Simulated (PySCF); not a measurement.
Gas-phase reaction: GeH₃F = GeH₂ + HF

Method: PySCF energies (xtb for GFN2) plus ideal-gas RRHO corrections (1 bar). † marks an energy on the PBE0/def2-TZVP geometry and frequencies; other levels use their own. CCSD(T) freezes the core. All species are closed-shell singlets. Ge: all electrons, no relativistic terms. GeH₂: computed as isolated molecules; such fragments, hydroxides, amides, oligomers or adducts are transient or little studied in the gas. CCSD(T) isn't extrapolated to the basis-set limit; its ΔH°(298 K) is 220.2 kJ in def2-SVP and 219.1 kJ in def2-TZVPP. The harmonic model lacks anharmonicity and excited electronic states, which grow with temperature; levels with a mode under 35 cm⁻¹ are left out.

ΔH° and ΔS° at 298 K: CCSD(T)/def2-SVP† 220 kJ, 142 J/K; CCSD(T)/def2-TZVPP† 219 kJ, 142 J/K; GFN2-xTB 201 kJ, 139 J/K.

Task: With the heat capacities included, give log10 K (1 bar) at 600, 800, 1600, 1800, 2000 K from CCSD(T)/def2-SVP†, CCSD(T)/def2-TZVPP†, GFN2-xTB.

Result: 
| T (K) | CCSD(T)/def2-SVP† | CCSD(T)/def2-TZVPP† | GFN2-xTB |
|---|---|---|---|
| 600 | -11.7 | -11.6 | -10.2 |
| 800 | -6.9 | -6.8 | -5.8 |
| 1600 | 0.2 | 0.2 | 0.6 |
| 1800 | 1.0 | 1.0 | 1.3 |
| 2000 | 1.6 | 1.6 | 1.8 |
